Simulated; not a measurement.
The pair A = PH3 (SMILES P) (first 4 atoms), B = C2H6 (SMILES CC); geometry from B3LYP-D3(BJ)/def2-TZVP.
(charge 0, multiplicity 1):
```xyz
12

P      0.1324     0.2991     0.7238
H      0.4051    -0.0099    -0.6341
H      1.4402     0.7908     0.9653
H      0.4482    -1.0076     1.1750
C      0.6355     0.2411     4.4021
C     -0.7584    -0.3598     4.5579
H      1.1127     0.3961     5.3718
H      0.5952     1.2079     3.8965
H      1.2873    -0.4113     3.8173
H     -0.7188    -1.3316     5.0541
H     -1.2394    -0.5011     3.5883
H     -1.4044     0.2887     5.1528
```

Correlated levels freeze the cores. MP2 and its Hartree–Fock in aug-cc-pV(T+d)Z are density fitted.

Run with an electronic-structure code (Gaussian basis) for Hartree–Fock, density functionals and correlated methods. Each number belongs to the level named beside it.

The counterpoise-corrected interaction energy is E(AB) − E(A in the pair's basis) − E(B in the pair's basis). Total energies (hartree):

```
level                              AB  A in the pair's basis  B in the pair's basis
-----------------------  ------------  ---------------------  ---------------------
HF/aug-cc-pV(D+d)Z       -421.7135623           -342.4776596            -79.2373815
MP2/aug-cc-pV(D+d)Z      -422.1731419           -342.6204323            -79.5512153
HF/aug-cc-pV(T+d)Z       -421.7492195           -342.4904519            -79.2602466
MP2/aug-cc-pV(T+d)Z      -422.3013198           -342.6640891            -79.6353805
CCSD(T)/aug-cc-pV(D+d)Z  -422.2541635           -342.6551905            -79.5976098
```

### Question
Work out the counterpoise-corrected interaction energy at the basis-set limit: extrapolate the MP2 correlation part as X⁻³, take Hartree–Fock from the larger set, and add the CCSD(T) − MP2 difference of aug-cc-pV(D+d)Z.

### Answer

1. Differences (1 hartree = 627.509 kcal/mol): HF/aug-cc-pV(D+d)Z 0.928; MP2/aug-cc-pV(D+d)Z -0.938; HF/aug-cc-pV(T+d)Z 0.928; MP2/aug-cc-pV(T+d)Z -1.161; CCSD(T)/aug-cc-pV(D+d)Z -0.855.
2. Correlation parts, MP2 less HF: -1.866 in aug-cc-pV(D+d)Z (X = 2), -2.089 in aug-cc-pV(T+d)Z (X = 3).
3. Limit (3³·(-2.089) − 2³·(-1.866))/(3³ − 2³) = -2.183; with HF/aug-cc-pV(T+d)Z it gives -1.255.
4. CCSD(T) less MP2 in aug-cc-pV(D+d)Z: 0.082.
Result: -1.17 kcal/mol, against -0.94 at MP2/aug-cc-pV(D+d)Z. It is an estimate of this method's limit, not of the exact value.

The program is a first-principles code.
